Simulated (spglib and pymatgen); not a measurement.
# Zn2SiH2O5: a form to analyse

```yaml
crystal:
  lattice:
    - [-4.25805, 5.44060, 2.58629]
    - [4.25805, -5.44060, 2.58629]
    - [4.25805, 5.44060, -2.58629]
  atoms:
    - { symbol: Zn, position: [0.66620, 0.79990, 0.45930] }
    - { symbol: Zn, position: [0.34060, 0.20690, 0.54070] }
    - { symbol: Zn, position: [0.66620, 0.20690, 0.86630] }
    - { symbol: Zn, position: [0.34060, 0.79990, 0.13370] }
    - { symbol: Si, position: [0.15430, 0.50830, 0.64600] }
    - { symbol: Si, position: [0.86230, 0.50830, 0.35400] }
    - { symbol: H, position: [0.68110, 0.80510, 0.12400] }
    - { symbol: H, position: [0.68110, 0.55710, 0.87600] }
    - { symbol: H, position: [0.14710, 0.23640, 0.08930] }
    - { symbol: H, position: [0.14710, 0.05780, 0.91070] }
    - { symbol: O, position: [0.34090, 0.47650, 0.54440] }
    - { symbol: O, position: [0.93210, 0.79650, 0.45560] }
    - { symbol: O, position: [0.34090, 0.79650, 0.86440] }
    - { symbol: O, position: [0.93210, 0.47650, 0.13560] }
    - { symbol: O, position: [0.86110, 0.19460, 0.66650] }
    - { symbol: O, position: [0.52810, 0.19460, 0.33350] }
    - { symbol: O, position: [0.53400, 0.73030, 0.19630] }
    - { symbol: O, position: [0.53400, 0.33770, 0.80370] }
    - { symbol: O, position: [0.08920, 0.58920, 0.50000] }
    - { symbol: O, position: [0.02700, 0.02700, 0.00000] }
```

Q: Give it as an XYZ file.

A: 
```xyz
20
Lattice="-4.2580 5.4406 2.5863 4.2580 -5.4406 2.5863 4.2580 5.4406 -2.5863" Properties=species:S:1:pos:R:3 pbc="T T T"
Zn     2.5250     1.7715     2.6039
Zn     1.7330     3.6691     0.0176
Zn     1.7330     7.2121     0.0176
Zn     2.5250    -1.7715     2.6039
Si     4.2580     1.5887     0.0429
Si     0.0000     3.8519     2.6292
H      1.0560     0.0000     3.5230
H      3.2021     5.4406     0.9368
H      0.7605     0.0000     0.7609
H      3.4976     5.4406    -1.8254
O      2.8955     2.2241     0.7061
O      1.3626     3.2165     3.2923
O      5.6206     2.2241     0.7061
O     -1.3626     3.2165     3.2923
O      0.0000     7.2523     1.0066
O      0.0000     3.6289     1.0066
O      1.6717     0.0000     2.7622
O      2.5863     5.4406     0.1759
O      4.2580     0.0000     0.4614
O      0.0000     0.0000     0.1397
```

The structure is the DFT-relaxed one (GGA, GGA+U or r2SCAN) of Materials Project entry mp-643814. By spglib and pymatgen, symprec 0.01 Å.
